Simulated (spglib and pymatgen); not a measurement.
Film: TmNiSn, Pnma (No. 62), a = 6.9894 Å, b = 4.4066 Å, c = 7.5973 Å, α = β = γ = 90.00°.

Substrate: TiO2, P4₂/mnm (No. 136), a = b = 4.5998 Å, c = 2.9592 Å, α = β = γ = 90.00°; face (100).

**Question.** Find a small coincidence cell for low-index faces of TmNiSn on TiO2 (100), and its misfit.

**Answer.** One answer among several that fit: lattice matching after Zur and McGill, cells up to 250 Å², about 3 % in length and 1 % in angle, strain as put on the film; geometry alone, chemistry at the interface ignored.

```
film face  film meshes  substrate meshes  area (Å²)  side 1 (Å)  side 2 (Å)  angle (°)  strain 1 (%)  strain 2 (%)
---------  -----------  ----------------  ---------  ----------  ----------  ---------  ------------  ------------
(100)                6                15      204.2        8.88       23.00       90.0          +0.7          +0.9
(010)                4                15      204.2       13.80       14.80       90.0          -1.3          -2.6
(001)                4                 9      122.5        8.88       13.80       90.0          +0.7          -1.3
(110)             none                 –          –           –           –          –             –             –
```

TiO2: Structure: Materials Project mp-2657, relaxed with DFT.

Coordinates from mp-1102179 of the Materials Project (computed, not measured). Analysis: spglib and pymatgen, 0.01 Å.
